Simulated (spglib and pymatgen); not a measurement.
In$_{5}$Bi$_{3}$: a form to analyse

```
CELL_PARAMETERS angstrom
     -4.21251     4.21251     6.73671
      4.21251    -4.21251     6.73671
      4.21251     4.21251    -6.73671
ATOMIC_POSITIONS crystal
  In 0.50000 0.50000 0.00000
  In 0.00000 0.00000 0.00000
  In 0.31197 0.81197 0.79240
  In 0.68803 0.18803 0.20760
  In 0.81197 0.01957 0.50000
  In 0.18803 0.98043 0.50000
  In 0.01957 0.51957 0.20760
  In 0.98043 0.48043 0.79240
  In 0.51957 0.31197 0.50000
  In 0.48043 0.68803 0.50000
  Bi 0.75000 0.75000 0.00000
  Bi 0.25000 0.25000 0.00000
  Bi 0.35078 0.85078 0.20156
  Bi 0.64922 0.14922 0.79844
  Bi 0.85078 0.64922 0.50000
  Bi 0.14922 0.35078 0.50000
```

### Question
Give the reciprocal lattice vectors (with 2π) and the volume of the Brillouin zone.

### Answer
rows in 1/Å:
```
0.0000  0.7458  0.4663
0.7458  0.0000  0.4663
0.7458  0.7458  0.0000
```

Zone volume 0.5187 Å⁻³.

### Question
How many irreducible k-points remain of a Γ-centred 8×8×8 mesh, with time reversal?

### Answer
59 of 512.

### Question
Which high-symmetry points and path would a band plot use?

### Answer
One answer among several that fit: the path of Hinuma et al. (seekpath, lattice type tI2): Γ–X, X–P, P–N, N–Γ, Γ–M, M–S, S_0–Γ, X–R, G–M.

```
point       k1      k2       k3
-----  -------  ------  -------
Γ       0.0000  0.0000   0.0000
X       0.0000  0.0000   0.5000
P       0.2500  0.2500   0.2500
N       0.0000  0.5000   0.0000
M       0.5000  0.5000  -0.5000
S       0.3478  0.6522  -0.3478
S_0    -0.3478  0.3478   0.3478
R      -0.1955  0.1955   0.5000
G       0.5000  0.5000  -0.1955
```

Structure: Materials Project mp-23180, relaxed with DFT. Worked out with spglib and pymatgen to 0.01 Å.
